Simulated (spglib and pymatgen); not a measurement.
Simulated powder pattern, Fe Kα, λ = 1.93735 Å (kinematic, ideal powder, no thermal factors, no anomalous dispersion; the 14 strongest lines at most, above 1 %, up to 2θ = 90°):

```json
[
 {"2θ (°)": "31.37", "I/Imax (%)": "6.0"},
 {"2θ (°)": "36.21", "I/Imax (%)": "13"},
 {"2θ (°)": "40.78", "I/Imax (%)": "99"},
 {"2θ (°)": "44.85", "I/Imax (%)": "100"},
 {"2θ (°)": "48.55", "I/Imax (%)": "51"},
 {"2θ (°)": "52.52", "I/Imax (%)": "32"},
 {"2θ (°)": "55.57", "I/Imax (%)": "15"},
 {"2θ (°)": "55.66", "I/Imax (%)": "10"},
 {"2θ (°)": "65.46", "I/Imax (%)": "5.2"},
 {"2θ (°)": "68.15", "I/Imax (%)": "13"},
 {"2θ (°)": "74.08", "I/Imax (%)": "25"},
 {"2θ (°)": "74.31", "I/Imax (%)": "30"},
 {"2θ (°)": "76.86", "I/Imax (%)": "4.5"},
 {"2θ (°)": "79.99", "I/Imax (%)": "11"}
]
```

Question: Which structure gives this pattern?
(A) DyCdGa, P-62m (No. 189), a = b = 7.1979 Å, c = 4.3787 Å, α = β = 90.00°, γ = 120.00°
(B) Dy2GaCo2, Immm (No. 71), a = 4.0952 Å, b = 5.3284 Å, c = 8.2913 Å, α = β = γ = 90.00°
(C) Cd(GaTe2)2, I-4 (No. 82), a = b = 6.2185 Å, c = 11.9106 Å, α = β = γ = 90.00°
(D) Cd(GaSe2)2, I-4 (No. 82), a = b = 5.8023 Å, c = 10.8457 Å, α = β = γ = 90.00°

Answer: A, DyCdGa, P-62m (No. 189), a = b = 7.1979 Å, c = 4.3787 Å, α = β = 90.00°, γ = 120.00°

Other candidates: Dy2GaCo2, DFT-relaxed, Materials Project mp-1206476; Cd(GaSe2)2, DFT-relaxed, Materials Project mp-3772; Cd(GaTe2)2, DFT-relaxed, Materials Project mp-13949.

Structure: Materials Project mp-1079242, relaxed with DFT. Worked out with spglib and pymatgen to 0.01 Å.
